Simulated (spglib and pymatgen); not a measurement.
Space group C2/m (No. 12); a = 15.0237 Å, b = 3.8435 Å, c = 10.4960 Å, α = γ = 90.00°, β = 133.53°

| atom | site | symmetry | x | y | z |
|---|---|---|---|---|---|
| Ti | 4i | m | 0.1580 | 0.5000 | 0.2268 |
| Ti | 4i | m | 0.3786 | 0.0000 | 0.4530 |
| Pb | 4i | m | 0.0847 | 0.0000 | 0.8363 |
| O | 4i | m | 0.1981 | 0.0000 | 0.2451 |
| O | 4i | m | 0.1483 | 0.0000 | 0.5680 |
| O | 2b | 2/m | 0.0000 | 0.5000 | 0.0000 |
| O | 4i | m | 0.4372 | 0.0000 | 0.3384 |
| O | 4i | m | 0.1155 | 0.5000 | 0.3479 |
| F | 4i | m | 0.2123 | 0.5000 | 0.0618 |

### Question
List all atoms of the conventional cell.

### Answer
34 atoms, in fractional coordinates:

| atom | x | y | z |
|---|---|---|---|
| Ti | 0.1580 | 0.5000 | 0.2268 |
| Ti | 0.3420 | 0.0000 | 0.7732 |
| Ti | 0.6580 | 0.0000 | 0.2268 |
| Ti | 0.8420 | 0.5000 | 0.7732 |
| Ti | 0.1214 | 0.5000 | 0.5470 |
| Ti | 0.3786 | 0.0000 | 0.4530 |
| Ti | 0.6214 | 0.0000 | 0.5470 |
| Ti | 0.8786 | 0.5000 | 0.4530 |
| Pb | 0.0847 | 0.0000 | 0.8363 |
| Pb | 0.4153 | 0.5000 | 0.1637 |
| Pb | 0.5847 | 0.5000 | 0.8363 |
| Pb | 0.9153 | 0.0000 | 0.1637 |
| O | 0.1981 | 0.0000 | 0.2451 |
| O | 0.3019 | 0.5000 | 0.7549 |
| O | 0.6981 | 0.5000 | 0.2451 |
| O | 0.8019 | 0.0000 | 0.7549 |
| O | 0.1483 | 0.0000 | 0.5680 |
| O | 0.3517 | 0.5000 | 0.4320 |
| O | 0.6483 | 0.5000 | 0.5680 |
| O | 0.8517 | 0.0000 | 0.4320 |
| O | 0.0000 | 0.5000 | 0.0000 |
| O | 0.5000 | 0.0000 | 0.0000 |
| O | 0.0628 | 0.5000 | 0.6616 |
| O | 0.4372 | 0.0000 | 0.3384 |
| O | 0.5628 | 0.0000 | 0.6616 |
| O | 0.9372 | 0.5000 | 0.3384 |
| O | 0.1155 | 0.5000 | 0.3479 |
| O | 0.3845 | 0.0000 | 0.6521 |
| O | 0.6155 | 0.0000 | 0.3479 |
| O | 0.8845 | 0.5000 | 0.6521 |
| F | 0.2123 | 0.5000 | 0.0618 |
| F | 0.2877 | 0.0000 | 0.9382 |
| F | 0.7123 | 0.0000 | 0.0618 |
| F | 0.7877 | 0.5000 | 0.9382 |

Coordinates from mp-1105287 of the Materials Project (computed, not measured). Analysis: spglib and pymatgen, 0.01 Å.
